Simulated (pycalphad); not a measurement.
CALPHAD calculation (pycalphad, COST 507 light-alloy database (1999)), 1 atm. The data set is of 1999 and partly superseded.

Molar enthalpy of Al-11.09Sn-1.97Zn (at.%) in equilibrium (SER reference):

```csv
T (K),H (kJ/mol),phases
1100,35.78,liquid
1050,34.21,liquid
1000,32.64,liquid
950,31.07,liquid
925,30.29,liquid
900,29.51,liquid
850,20.38,fcc + liquid
800,16.36,fcc + liquid
750,14.25,fcc + liquid
700,12.46,fcc + liquid
650,10.83,fcc + liquid
600,9.28,fcc + liquid
550,7.81,fcc + liquid
500,6.39,fcc + liquid
475,4.87,fcc + bct (Sn)
450,4.19,fcc + bct (Sn)
400,2.86,fcc + bct (Sn)
350,1.46,fcc + bct (Sn) + hcp (Zn)
```

Cooling from 900 K to 475 K, across the freezing range, releases 24.6 kJ/mol, or 650 J/g. The slope is 31 J/(mol K) in the liquid and 27 J/(mol K) just below the solidus, where it includes any heat of precipitation. Liquidus 879 K, solidus 488 K. Changes were sought between steps of 25 K, so a narrower field can be missed.
